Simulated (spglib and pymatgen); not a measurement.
```cif
data_Gd4In2
_chemical_formula_sum 'Gd4 In2'
_space_group_name_H-M_alt 'P63/mmc'
_space_group_IT_number 194
_space_group_name_Hall '-P 6c 2c'
_cell_length_a 5.44225
_cell_length_b 5.44225
_cell_length_c 6.75690
_cell_angle_alpha 90.000
_cell_angle_beta 90.000
_cell_angle_gamma 120.000
loop_
_atom_site_label
_atom_site_type_symbol
_atom_site_symmetry_multiplicity
_atom_site_Wyckoff_symbol
_atom_site_fract_x
_atom_site_fract_y
_atom_site_fract_z
_atom_site_occupancy
Gd1 Gd 2 d 0.66667 0.33333 0.25000 1
Gd2 Gd 2 a 0.00000 0.00000 0.00000 1
In1 In 2 c 0.33333 0.66667 0.25000 1
```

### Question
How many optical modes are there at Γ, of which symmetry, and which show in IR and Raman spectra?

### Answer
Point group 6/mmm, 6 atoms in the primitive cell, 18 modes. Γ = 2B1g + 2E2g + 3A2u + B2u + 3E1u + E2u. Acoustic: A2u + E1u. IR active: 2A2u + 2E1u. Raman active: 2E2g. Silent: 2B1g + B2u + E2u. (Labels as in phonopy's character tables, standard setting.)

The structure is the DFT-relaxed one (GGA, GGA+U or r2SCAN) of Materials Project entry mp-638079. By spglib and pymatgen, symprec 0.01 Å.
